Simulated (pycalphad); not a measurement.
Computed with pycalphad from the COST 507 light-alloy database (1999), at 1 atm. These are 1990s assessments: newer ones move some temperatures and phases. Amounts are mole fractions of atoms. Kinetics are ignored, which matters at the lower temperatures.

Question: Give the equilibrium state of Ti-0.65W (at.%) at 610 K.

Answer: HCP_A3, fraction 0.992, with <0.01 W at.%; BCC_A2, fraction 0.008, with 83.2 W at.%.

BCC_A2 is bcc; HCP_A3 is hcp.
